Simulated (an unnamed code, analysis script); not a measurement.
Entries from a set of simulations; values are calculated unless marked as measured.

```
Fixed-spin-moment curve of Fe2B
1.0
    -2.54950    2.54950    2.12000
     2.54950   -2.54950    2.12000
     2.54950    2.54950   -2.12000
Fe B
4 2
Direct
  0.16700 0.66700 0.83400
  0.33300 0.16700 0.50000
  0.83300 0.33300 0.16600
  0.66700 0.83300 0.50000
  0.75000 0.75000 0.00000
  0.25000 0.25000 0.00000
# method: PBE, PAW set soft_2; collinear runs at fixed total moment and in a field on the spins (and 4 further levels or steps)
# program: the unnamed code and analysis script 1
# settings of one run: cutoff 420 eV, 12×12×12 k-mesh, Fermi-Dirac occupations, smearing width 0.05 eV
# notes: The database entry behind the starting cell differs from later determinations by our own check (0.1 to 0.3 % short, probably kX units).
# state of the free run: ferromagnetic
# net moment of the free run: 7.57 μB
# energy of the free run from the state without spin: -901 meV a cell
# lowest of the fixed moments tried: M = 7.654 μB, -901 meV
# dM/dB between 0 and 300 T: 0.446 μB a cell per 1000 T
```

Measured cost of this study's runs, whether or not they are used above (unnamed code, Fe2B, 6 atoms, cutoff 420 eV), on shared hosts:

| run | level | k-mesh | hardware | runs | wall time |
| --- | --- | --- | --- | --- | --- |
| SCF | PBE, spin-polarised | 10×10×10 | 1 thread of Arm Neoverse V2 | 1 | 43 s |
| SCF, from a saved state | PBE, spin-polarised | 12×12×12 | 4 threads of Arm Neoverse V2 | 1 | 8.6 s |
| SCF | PBE | 12×12×12 | 1 thread of Arm Neoverse V2 | 2 | 12 to 13 s each |
| SCF (stopped at its time limit) | PBE, spin-polarised | 12×12×12 | 1 thread of Arm Neoverse V2 | 2 | 5.5 min each |
| SCF | PBE, spin-polarised | 12×12×12 | 1 thread of Arm Neoverse V2 | 11 | 55 s to 4.1 min each |
| SCF (altered settings) | PBE, spin-polarised | 12×12×12 | 4 threads of Arm Neoverse V2 | 1 | 43 s |

Each time is that of one step. Some steps read the files of earlier runs, which need not all be listed here.

[Logs and program files are shortened in this print: banners, set-up blocks, solver, clock and traceback lines can be left out without a mark of their own.]

[Logs are printed without paths, hosts, clocks, repeated set-up lines and the standing remarks that a program may print on its own settings, such as how far it seeks lower states.]

[Hosts, paths, dates, database ids (printed as entryN), source tags and the programs' standing remarks are cut or masked in the printed files.]
